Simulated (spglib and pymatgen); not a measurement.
Cu2Te2Pb(ClO3)2 in P2₁

```cif
data_Cl4Cu4O12Pb2Te4
_chemical_formula_sum 'Cu4 Te4 Pb2 Cl4 O12'
_space_group_name_H-M_alt 'P21'
_space_group_IT_number 4
_space_group_name_Hall 'P 2yb'
_cell_length_a 7.32950
_cell_length_b 7.34228
_cell_length_c 8.40460
_cell_angle_alpha 90.000
_cell_angle_beta 96.328
_cell_angle_gamma 90.000
loop_
_space_group_symop_operation_xyz
  'x, y, z'
  '-x, y+1/2, -z'
loop_
_atom_site_label
_atom_site_type_symbol
_atom_site_symmetry_multiplicity
_atom_site_Wyckoff_symbol
_atom_site_fract_x
_atom_site_fract_y
_atom_site_fract_z
_atom_site_occupancy
Cu1 Cu 2 a 0.36190 0.59050 0.08820 1
Cu2 Cu 2 a 0.31910 0.10840 0.58750 1
Te1 Te 2 a 0.12780 0.45840 0.38800 1
Te2 Te 2 a 0.64660 0.22920 0.23330 1
Pb1 Pb 2 a 0.12640 0.10000 0.06100 1
Cl1 Cl 2 a 0.55080 0.32430 0.62140 1
Cl2 Cl 2 a 0.10800 0.34180 0.77170 1
O1 O 2 a 0.53980 0.47100 0.24220 1
O2 O 2 a 0.14570 0.47480 0.16310 1
O3 O 2 a 0.86830 0.41780 0.37630 1
O4 O 2 a 0.79590 0.25500 0.05790 1
O5 O 2 a 0.19150 0.20870 0.39160 1
O6 O 2 a 0.46290 0.15090 0.06350 1
```

### Question
Do the factor-group analysis of the Γ-point phonons.

### Answer
Point group 2, 26 atoms in the primitive cell, 78 modes. Γ = 39A + 39B. Acoustic: A + 2B. IR active: 38A + 37B. Raman active: 38A + 37B. Silent: none. (Labels as in phonopy's character tables, standard setting.)

Structure: Materials Project mp-1192807, relaxed with DFT. By spglib and pymatgen, symprec 0.01 Å.
